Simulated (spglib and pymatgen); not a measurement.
Space group C2/m (No. 12); a = 27.439 Å, b = 4.186 Å, c = 12.286 Å, α = γ = 90.00°, β = 92.28°

```csv
atom,site,symmetry,x,y,z
K,4i,m,0.0878,0.5000,0.0535
Bi,4i,m,0.0585,0.5000,0.3812
Bi,4i,m,0.2823,0.0000,0.1308
Bi,4i,m,0.0755,0.0000,0.7044
Bi,4i,m,0.1886,0.0000,0.4551
Se,4i,m,0.3596,0.5000,0.1176
Se,2c,2/m,0.5000,0.5000,0.5000
Se,4i,m,0.2095,0.5000,0.0883
Se,4i,m,0.3703,0.0000,0.4293
Se,4i,m,0.2556,0.0000,0.6408
Se,4i,m,0.4810,0.0000,0.2016
Se,4i,m,0.1098,0.0000,0.2745
```

**Question.** How many optical modes are there at Γ, of which symmetry, and which show in IR and Raman spectra?

**Answer.** Point group 2/m, 23 atoms in the primitive cell, 69 modes. Γ = 22Ag + 11Bg + 12Au + 24Bu. Acoustic: Au + 2Bu. IR active: 11Au + 22Bu. Raman active: 22Ag + 11Bg. Silent: none. (Labels as in phonopy's character tables, standard setting.)

The structure is the DFT-relaxed one (GGA, GGA+U or r2SCAN) of Materials Project entry mp-28800. Worked out with spglib and pymatgen to 0.01 Å.
